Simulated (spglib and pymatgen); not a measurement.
Space group Pnma (No. 62); a = 5.2735 Å, b = 4.0101 Å, c = 7.3978 Å, α = 90.00°, β = 90.00°, γ = 90.00°

```csv
atom,site,symmetry,x,y,z
Si,4c,.m.,0.2004,0.7500,0.4022
Ru,4c,.m.,0.4861,0.2500,0.2122
Ru,4c,.m.,0.1665,0.7500,0.0653
```

Question: List the strongest reflections for neutron radiation (λ = 1.5401 Å).

Answer: Simulated powder pattern, neutron, λ = 1.5401 Å (kinematic, ideal powder, no thermal factors, coherent scattering alone; the 30 strongest lines at most, above 1 %, up to 2θ = 90°):

```tsv
2θ (°)	d (Å)	I/Imax (%)	hkl
37.16	2.417	21	(112)
40.33	2.234	16	(103)
40.92	2.203	41	(210)
42.03	2.147	38	(202)
42.78	2.112	80	(211)
43.01	2.101	100	(013)
45.17	2.005	60	(020)
48.01	1.893	9.8	(212)
50.63	1.801	24	(203)
61.14	1.514	10	(204)
62.14	1.492	16	(123)
63.40	1.465	39	(222)
65.44	1.425	9.4	(105)
70.16	1.340	29	(223)
72.57	1.301	9.8	(321)
72.78	1.298	8.6	(401)
75.88	1.252	9.5	(410)
76.64	1.242	10	(402)
77.16	1.235	16	(411)
77.65	1.228	11	(215)
78.71	1.214	34	(314)
79.18	1.208	15	(224)
80.46	1.192	15	(230)
80.95	1.186	18	(412)
81.72	1.177	31	(231)
81.88	1.175	39	(033)
82.95	1.163	8.9	(403)
83.07	1.161	14	(125)
84.06	1.150	28	(116)
89.94	1.090	14	(421)
```

The structure is the DFT-relaxed one (GGA, GGA+U or r2SCAN) of Materials Project entry mp-10025. Worked out with spglib and pymatgen to 0.01 Å.
